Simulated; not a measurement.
Input:

Input for the program:
```yaml
crystal:
  periodic: [false, false, false]
  atoms:
    - {symbol: C, position_ang: [-0.24943355, 1.36994833, -0.56804639]}
    - {symbol: C, position_ang: [-0.16359099, -0.14717958, -0.42497568]}
    - {symbol: C, position_ang: [-1.47613298, -0.72515894, 0.09558536]}
    - {symbol: C, position_ang: [0.99561078, -0.50927673, 0.50912193]}
    - {symbol: N, position_ang: [2.22852932, -0.15585965, -0.03524742]}
    - {symbol: H, position_ang: [0.71599883, 1.75564169, -0.88479274]}
    - {symbol: H, position_ang: [-0.51424456, 1.82873173, 0.38315251]}
    - {symbol: H, position_ang: [-1.00064414, 1.64443524, -1.30458298]}
    - {symbol: H, position_ang: [0.05901508, -0.57582495, -1.40643447]}
    - {symbol: H, position_ang: [-1.42725000, -1.81053708, 0.15966239]}
    - {symbol: H, position_ang: [-2.29455048, -0.45993365, -0.56920934]}
    - {symbol: H, position_ang: [-1.70027444, -0.33139472, 1.08563731]}
    - {symbol: H, position_ang: [0.96880225, -1.59659941, 0.73017760]}
    - {symbol: H, position_ang: [0.83570962, -0.04019464, 1.50191277]}
    - {symbol: H, position_ang: [2.98935776, -0.35228064, 0.61283886]}
basis:
  gaussian:
    orbitals: def2-TZVP
hamiltonian:
  xc: b3lyp
  dispersion: d3bj
magnetization: {spin_polarized: true, initial_magnetization: 1}
relax: {f_tol: 0.002, max_steps: 150}
```

Q: Predict the final energy.

A: -213.24152 Eh (B3LYP-D3(BJ)/def2-TZVP). The basis has 215 functions.

It need not be the lowest isomer of its formula.
